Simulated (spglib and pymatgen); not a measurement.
**Li₃Cd: a form to analyse**

A powder of Li3Cd is tetragonal.

Simulated powder pattern, Cu Kα1, λ = 1.54056 Å (kinematic, ideal powder, no thermal factors, no anomalous dispersion; the 18 strongest lines at most, above 1 %, up to 2θ = 90°):

| 2θ (°) | I/Imax (%) |
|---|---|
| 22.42 | 28 |
| 23.62 | 100 |
| 29.50 | 29 |
| 37.37 | 42 |
| 40.09 | 25 |
| 42.22 | 15 |
| 45.77 | 5.9 |
| 48.32 | 14 |
| 48.94 | 27 |
| 55.40 | 9.2 |
| 59.63 | 15 |
| 62.45 | 6.3 |
| 64.01 | 8.3 |
| 66.07 | 5.3 |
| 66.58 | 5.2 |
| 73.98 | 11 |
| 78.28 | 6.4 |
| 82.06 | 5.7 |

Question: Index the lines and give the lattice centring and cell parameters.

Answer: Centring I, a = b = 4.278 Å, c = 7.923 Å, α = β = γ = 90.00°. Lines: 22.42° (002), 23.62° (101), 29.50° (110), 37.37° (112), 40.09° (103), 42.22° (200), 45.77° (004), 48.32° (202), 48.94° (211), 55.40° (114), 59.63° (213), 62.45° (105), 64.01° (204), 66.07° (222), 66.58° (301), 73.98° (312), 78.28° (215), 82.06° (321). The structure behind the pattern has space group I4/mmm (No. 139); the lines alone need not fix it.

Coordinates from mp-975904 of the Materials Project (computed, not measured). Worked out with spglib and pymatgen to 0.01 Å.
